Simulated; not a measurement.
Rows from a G0W0 calculation on Cs3Sr2PbBr9 (perovskite [001] superlattice) (P4/mmm) (G0W0 on PBEsol, plane waves, PAW; PAW set soft_1; 2×2×2 mesh, 1072 empty bands, screening to 84 eV, PAW set soft_1 files), in eV. Spin-orbit coupling is left out.

The structure was built from a prototype and need not be the compound's stable phase.

```csv
row,k,band,start,Σx,Σc at the solution,Vxc
A,"(-0.500, -0.500, -0.500)",c1,5.181,-8.138,-3.412,-12.282
B,"(-0.500, -0.500, -0.500)",v2,1.935,-19.529,2.737,-15.754
C,"(-0.500, -0.500, -0.500)",v1,3.103,-19.642,1.534,-17.434
D,"(-0.500, -0.500, -0.500)",c3,6.158,-8.300,-3.312,-12.317
E,"(-0.500, -0.500, -0.500)",v3,1.892,-19.522,2.612,-15.752
F,"(-0.500, -0.500, -0.500)",c4,7.869,-3.389,-3.413,-7.329
```

**Question.** Give the quasiparticle energies and the shift of each level.

The quasiparticle equation reads E = start + Σx + Σc(E) − Vxc.

```csv
row,E (eV),shift (eV)
A,5.913,+0.732
B,0.897,−1.038
C,2.428,−0.674
D,6.864,+0.705
E,0.735,−1.157
F,8.396,+0.527
```

The gap over the computed points goes from 2.08 eV to 3.49 eV.

Limits: not at the basis limit; no spin-orbit coupling; coarse k mesh.

The run (G0W0, PBEsol, Cs3Sr2PbBr9, 15 atoms, k-mesh 2×2×2, cutoff 420 eV, 1072 empty bands, screening cutoff 84 eV, contour deformation) took 16 min on 8 threads of Arm Neoverse N1, shared host.

[Paths, hosts, dates, memory and timing lines, banners, echoed tables and standing remarks are left out of the program output.]

[Logs are printed without paths, hosts, clocks, repeated set-up lines and the standing remarks that a program may print on its own settings, such as how far it seeks lower states.]

[Runs of the session that timed out or met a known fault of the program may be left out.]

[Cells called generated may have been cut or substituted from an entry of the Crystallography Open Database or the Materials Project.]

[Hosts, paths, dates, database ids (printed as entryN), source tags and the programs' standing remarks are cut or masked in the printed files.]
